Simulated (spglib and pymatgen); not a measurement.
Space group Pnma (No. 62); a = 7.828 Å, b = 6.154 Å, c = 10.510 Å, α = 90.00°, β = 90.00°, γ = 90.00°

| atom | site | symmetry | x | y | z |
|---|---|---|---|---|---|
| K | 4c | .m. | 0.4920 | 0.2500 | 0.2896 |
| K | 4c | .m. | 0.1620 | 0.7500 | 0.4309 |
| Ru | 4c | .m. | 0.2103 | 0.7500 | 0.0863 |
| O | 8d | 1 | 0.2298 | 0.0166 | 0.6751 |
| O | 4c | .m. | 0.0100 | 0.2500 | 0.9469 |
| O | 4c | .m. | 0.1647 | 0.2500 | 0.4439 |

Task: How many optical modes are there at Γ, of which symmetry, and which show in IR and Raman spectra?

Result: Point group mmm, 28 atoms in the primitive cell, 84 modes. Γ = 13Ag + 8B1g + 13B2g + 8B3g + 8Au + 13B1u + 8B2u + 13B3u. Acoustic: B1u + B2u + B3u. IR active: 12B1u + 7B2u + 12B3u. Raman active: 13Ag + 8B1g + 13B2g + 8B3g. Silent: 8Au. (Labels as in phonopy's character tables, standard setting.)

Coordinates from mp-17789 of the Materials Project (computed, not measured). (spglib and pymatgen; tolerance 0.01 Å.)
